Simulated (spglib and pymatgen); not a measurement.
Total pair distribution g(r) of the ideal crystal, all pairs weighted alike, broadened by a Gaussian of σ = 0.08 Å:

(r (Å), g(r)): (2.4, 0.00); (2.5, 0.02); (2.6, 0.25); (2.7, 1.44); (2.8, 3.48); (2.9, 3.14); (3.0, 1.92); (3.1, 1.45); (3.2, 1.35); (3.3, 0.42); (3.4, 0.03); (3.5, 0.01); (3.6, 0.14); (3.7, 0.40); (3.8, 1.01); (3.9, 2.18); (4.0, 2.19); (4.1, 1.16); (4.2, 1.01); (4.3, 1.03); (4.4, 1.18); (4.5, 1.36); (4.6, 1.23); (4.7, 1.57); (4.8, 1.67); (4.9, 0.99); (5.0, 0.30); (5.1, 0.06); (5.2, 0.27); (5.3, 0.92); (5.4, 1.06); (5.5, 0.74); (5.6, 1.10); (5.7, 1.13); (5.8, 0.77); (5.9, 0.87); (6.0, 1.10)

Task: To which candidate does the pair distribution belong?
(A) Nb(Te2I3)2, P-1 (No. 2), a = 8.3247 Å, b = 11.5273 Å, c = 12.3479 Å, α = 111.46°, β = 107.39°, γ = 98.42°
(B) Rb2TeI6, P4/mnc (No. 128), a = b = 8.1085 Å, c = 12.2723 Å, α = β = γ = 90.00°
(C) AlTeI7, Pc (No. 7), a = 7.4703 Å, b = 7.3125 Å, c = 16.4460 Å, α = γ = 90.00°, β = 103.22°
(D) Nb3TeI7, P6₃mc (No. 186), a = b = 7.7318 Å, c = 14.4293 Å, α = β = 90.00°, γ = 120.00°

Result: A, Nb(Te2I3)2, P-1 (No. 2), a = 8.3247 Å, b = 11.5273 Å, c = 12.3479 Å, α = 111.46°, β = 107.39°, γ = 98.42°

Other candidates: AlTeI7, DFT-relaxed, Materials Project mp-29407; Nb3TeI7, DFT-relaxed, Materials Project mp-29689; Rb2TeI6, DFT-relaxed, Materials Project mp-28070.

The structure is the DFT-relaxed one (GGA, GGA+U or r2SCAN) of Materials Project entry mp-570873. By spglib and pymatgen, symprec 0.01 Å.
